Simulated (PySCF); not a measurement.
Gas-phase reaction: 3 BH2Cl + 3 BCl + 3 N2 ⇌ 2 B3N3Cl3H3

Energies from PySCF, thermal terms from the rigid-rotor harmonic-oscillator model, ideal gas at 1 bar. † marks an energy on the PBE0/def2-TZVP geometry and frequencies; other levels use their own. 6-31G* has spherical d functions here. All species are closed-shell singlets. B3LYP is the form with VWN-RPA correlation. BH2Cl: computed as isolated molecules; such fragments, hydroxides, amides, oligomers or adducts are transient or little studied in the gas. The harmonic model lacks anharmonicity and excited electronic states, which grow with temperature; levels with a mode under 35 cm⁻¹ are left out. Soft modes under 120 cm⁻¹ make the harmonic entropy rough for B3N3Cl3H3.

ΔH° and ΔS° at 298 K: B3LYP/6-31G* -2304 kJ, -1156 J/K; BLYP/def2-TZVP† -2112 kJ, -1154 J/K; PBE/def2-SVP -2518 kJ, -1152 J/K.

### Question
With the heat capacities included, give log10 K (1 bar) at 500, 800, 1000, 1400, 1800 K from B3LYP/6-31G*, BLYP/def2-TZVP†, PBE/def2-SVP.

### Answer
```
T (K)  B3LYP/6-31G*  BLYP/def2-TZVP†  PBE/def2-SVP
-----  ------------  ---------------  ------------
500           180.3            160.3         202.9
800            90.2             77.8         104.5
1000           60.4             50.4          71.9
1400           26.6             19.5          34.9
1800            8.1              2.5          14.6
```
